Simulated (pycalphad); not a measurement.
Source of the numbers: pycalphad with the COST 507 light-alloy database (1999); pressure 1 atm. The data set is of 1999 and partly superseded. Diffusion is slow at the low end, where real alloys seldom reach equilibrium.

Al-0.65Li-0.74Cu (at.%): equilibrium cooling sequence

```tsv
T (K)	phases above	phases below
929.3	liquid	fcc + liquid
887.5	fcc + liquid	fcc
686.6	fcc	ALCU_THETA + fcc
642.9	ALCU_THETA + fcc	ALCULI_TB + ALCU_THETA + fcc
630.4	ALCULI_TB + ALCU_THETA + fcc	ALCULI_TB + fcc
485.0	ALCULI_TB + fcc	ALCULI_T1 + ALCULI_TB + fcc
```

Changes were sought between steps of 25 K, so a narrower field can be missed.

Database names, with the compositions (at.%) that they take in these runs: ALCU_THETA: Al 67 Cu 33; ALCULI_TB: Al 60 Cu 32 Li 8; ALCULI_T1: Al 50 Li 25 Cu 25.
